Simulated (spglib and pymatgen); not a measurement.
Space group P2/m (No. 10); a = 7.8246 Å, b = 3.7201 Å, c = 8.5252 Å, α = 90.00°, β = 109.34°, γ = 90.00°

```
atom  site  symmetry       x       y       z
----  ----  --------  ------  ------  ------
Nd      2n         m  0.3931  0.5000  0.1828
Nd      2n         m  0.0931  0.5000  0.7202
Mg      2m         m  0.2987  0.0000  0.5022
Mg      1a       2/m  0.0000  0.0000  0.0000
Co      2m         m  0.6460  0.0000  0.0992
```

Task: What layers does a cut along (100) meet, and what is the surface unit cell?

Result: Surface mesh 3.720 Å × 8.525 Å, angle 90.0°, area 31.71 Å². The stacking repeats (up to a lateral shift) every 7.383 Å. Layers (atoms within 0.1 Å grouped), per mesh:

```
layer  height (Å)  atoms  gap to next (Å)
-----  ----------  -----  ---------------
1            0.00     Nd             0.29
2            0.29     Co             0.41
3            0.70     Mg             1.52
4            2.21     Nd             0.69
5            2.90     Mg             0.69
6            3.59     Nd             1.52
7            5.11     Mg             0.41
8            5.52     Co             0.29
9            5.80     Nd             1.58
```

Coordinates from mp-567369 of the Materials Project (computed, not measured). Worked out with spglib and pymatgen to 0.01 Å.
